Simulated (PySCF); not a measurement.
C2HO3, SMILES O=[C]C(=O)O, multiplicity 2.

Geometry optimised at B3LYP-D3(BJ)/def2-SVP. A frequency run showed that this geometry is not a minimum. The isomer is the one that the SMILES or the coordinates give; other isomers of the formula were not compared. One conformer was computed; it need not be the lowest.

These are TDA-PBE0/def2-SVPD (PySCF 2.14.0) values and carry that method's errors.

Vertical excitations. Gas-phase values at a fixed geometry.

```
state    energy (eV)  λ (nm)      f                                                                                                            main pairs
-------  -----------  ------  -----  --------------------------------------------------------------------------------------------------------------------
root 1          1.42     876  0.000                                                                                                      α HOMO→LUMO 99 %
root 2          3.92     316  0.000                                                                                                      β HOMO→LUMO 98 %
root 3          4.89     254  0.013                                                                                α HOMO−1→LUMO 30 %, β HOMO−1→LUMO 63 %
root 4          5.07     245  0.003                                                            α HOMO−1→LUMO 26 %, β HOMO→LUMO+1 55 %, β HOMO−1→LUMO 16 %
root 5          5.10     243  0.004                                                                                α HOMO→LUMO+1 55 %, α HOMO→LUMO+2 43 %
root 6          5.41     229  0.028                                                            α HOMO→LUMO+3 58 %, α HOMO−1→LUMO 20 %, β HOMO→LUMO+1 18 %
root 7          5.44     228  0.003                                                                                α HOMO→LUMO+2 54 %, α HOMO→LUMO+1 44 %
root 8          5.98     207  0.001                                                                                                  β HOMO−1→LUMO+1 97 %
root 9          6.56     189  0.000                                                                                                    α HOMO−2→LUMO 97 %
root 10         6.66     186  0.117  α HOMO→LUMO+3 24 %, α HOMO−1→LUMO 13 %, α HOMO→LUMO+5 7 %, β HOMO−3→LUMO 22 %, β HOMO→LUMO+1 16 %, β HOMO−1→LUMO 9 %
```
Unrestricted roots are not spin-pure.
